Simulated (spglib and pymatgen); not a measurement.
```yaml
crystal:
  lattice:
    - [3.45379, -4.04622, 0.00000]
    - [3.45379, 4.04622, 0.00000]
    - [-3.34351, 0.00000, 7.20275]
  atoms:
    - { symbol: Mn, position: [0.50000, 0.00000, 0.50000] }
    - { symbol: Mn, position: [0.00000, 0.50000, 0.00000] }
    - { symbol: H, position: [0.44620, 0.36750, 0.78785] }
    - { symbol: H, position: [0.55380, 0.63250, 0.21215] }
    - { symbol: H, position: [0.63250, 0.55380, 0.71215] }
    - { symbol: H, position: [0.36750, 0.44620, 0.28785] }
    - { symbol: S, position: [0.08620, 0.91380, 0.75000] }
    - { symbol: S, position: [0.91380, 0.08620, 0.25000] }
    - { symbol: O, position: [0.61080, 0.38920, 0.75000] }
    - { symbol: O, position: [0.38920, 0.61080, 0.25000] }
    - { symbol: O, position: [0.16995, 0.78895, 0.89445] }
    - { symbol: O, position: [0.83005, 0.21105, 0.10555] }
    - { symbol: O, position: [0.21105, 0.83005, 0.60555] }
    - { symbol: O, position: [0.78895, 0.16995, 0.39445] }
    - { symbol: O, position: [0.78335, 0.82805, 0.66470] }
    - { symbol: O, position: [0.21665, 0.17195, 0.33530] }
    - { symbol: O, position: [0.17195, 0.21665, 0.83530] }
    - { symbol: O, position: [0.82805, 0.78335, 0.16470] }
```

Find the space group, the conventional cell and the occupied Wyckoff positions.

Monoclinic, point group 2/m, Pearson symbol mS36; the primitive cell holds 18 atoms. Sites, in one of the equivalent choices of origin:

Space group C2/c (No. 15); a = 6.9076 Å, b = 8.0924 Å, c = 7.9409 Å, α = γ = 90.00°, β = 114.90°

```tsv
atom	site	symmetry	x	y	z
Mn	4c	-1	0.2500	0.2500	0.0000
H	8f	1	0.4068	0.0393	0.2878
S	4e	2	0.0000	0.0862	0.2500
O	4e	2	0.0000	0.6108	0.2500
O	8f	1	0.0206	0.1905	0.1056
O	8f	1	0.3057	0.4777	0.1647
```

Structure: Materials Project mp-643427, relaxed with DFT. Analysis: spglib and pymatgen, 0.01 Å.
